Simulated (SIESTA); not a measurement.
SIESTA 5.4.2, DFT, PBE, numerical atomic orbitals DZP, PseudoDojo PBE standard norm-conserving (rewritten from UPF to PSML): ZrTl2PbSe4 (from the phase in space group 15, mp-1189464) (Se8Zr2Tl4Pb2), 16 atoms. Basis and mesh were picked for this test and aren't claimed converged.

| Item | Result |
|---|---|
| cell | 9.13, 9.13, 7.18 Å; 106.6, 106.6, 56.3° |
| task | scf |
| k mesh | 4×4×4 |
| PAO.BasisSize | DZP |
| PAO.EnergyShift | 0.01 Ry |
| MeshCutoff | 300 Ry |
| ElectronicTemperature | 300 K |
| MaxSCFIterations | 200 |
| SCF.DM.Tolerance | 0.0001 |
| Diag.ParallelOverK | true |
| SolutionMethod | diagon (default) |
| Diag.Algorithm | Divide-and-Conquer (default) |
| SCF.H.Tolerance | 0.001 eV (default) |
| SCF.Mixer.Variant | stable (default) |
| k-points | 44 |
| basis orbitals | 290 |
| electrons | 232 |
| real-space mesh | 80×80×72 |

Settings of this run: SCF.Mixer.Method = Pulay, SCF.Mixer.Weight = 0.25, SCF.Mixer.History = 2, SCF.Mix = Hamiltonian, SCF.Mix.First = true; 2 ranks.

```tsv
iteration	FreeEng (eV)	dDmax	dHmax (eV)
1	-39533.582671	1.530849	7.458658
2	-39538.475230	0.106968	2.800285
3	-39539.253944	0.043524	1.414846
4	-39539.484381	0.025180	0.887974
5	-39539.560745	0.017449	0.535834
6	-39539.582001	0.007031	0.301285
7	-39539.590344	0.005191	0.197778
8	-39539.593686	0.002893	0.124878
9	-39539.595039	0.002296	0.082343
10	-39539.595516	0.001097	0.054837
11	-39539.595703	0.000855	0.035595
12	-39539.595778	0.000433	0.025544
13	-39539.595811	0.000375	0.015875
14	-39539.595823	0.000181	0.011413
15	-39539.595828	0.000154	0.007373
16	-39539.595830	0.000066	0.005521
17	-39539.595831	0.000068	0.003444
18	-39539.595831	0.000030	0.002503
19	-39539.595831	0.000031	0.001609
20	-39539.595831	0.000010	0.001238
21	-39539.595831	0.000013	0.000781
```

It converged after 21 SCF iterations.

Question: Which change of one setting makes this cycle converge in far fewer steps?

Answer: One answer among several that fit: SCF.Mixer.History = 6 (10 SCF iterations) or SCF.Mixer.History = 10 (11 SCF iterations) or SCF.Mixer.History = 20 (11 SCF iterations), all else kept. The other changes of this size gave: SCF.Mixer.History = 3 (13). The first change moves the result by: energy equal as printed, forces (largest component) 0.092 meV/Å, pressure under 0.001 GPa. Counts are of single runs.
